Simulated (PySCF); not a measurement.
Gas-phase reaction: BCl + BH₂ + 3 Cl = 2 BHCl₂

Computed with PySCF (xtb for GFN2) and rigid-rotor harmonic-oscillator thermochemistry at 1 bar. S°(298 K) at PBE0/def2-TZVP differs from the NASA 1993 table for BH₂ (+14 J/mol/K); whether the harmonic model or the table's entry is off was not settled. † marks an energy on the PBE0/def2-TZVP geometry and frequencies; other levels use their own. CCSD(T) freezes the core. Open shells (unrestricted): BH₂ (multiplicity 2), Cl (multiplicity 2, electronic degeneracy 6); the rest are closed-shell singlets. GFN2 has no spin-polarisation term. Spin-orbit splitting is ignored; it lowers the true energy and changes the entropy of Cl. B3LYP is the form with VWN-RPA correlation. CCSD(T) isn't extrapolated to the basis-set limit; its ΔH°(298 K) is -1312.8 kJ in def2-SVP and -1333.6 kJ in def2-TZVPP. The harmonic model lacks anharmonicity and excited electronic states, which grow with temperature; levels with a mode under 35 cm⁻¹ are left out.

ΔH° and ΔS° at 298 K: B3LYP/def2-TZVP† -1335 kJ, -376 J/K; CCSD(T)/def2-TZVPP† -1334 kJ, -376 J/K; GFN2-xTB -1364 kJ, -371 J/K.

Task: With the heat capacities included, give log10 K (1 bar) at 600, 800, 1200, 1800, 2500 K from B3LYP/def2-TZVP†, CCSD(T)/def2-TZVPP†, GFN2-xTB.

Result: 
```tsv
T (K)	B3LYP/def2-TZVP†	CCSD(T)/def2-TZVPP†	GFN2-xTB
600	96.4	96.2	99.2
800	67.2	67.1	69.5
1200	38.0	38.0	39.7
1800	18.6	18.5	19.9
2500	7.7	7.7	8.9
```
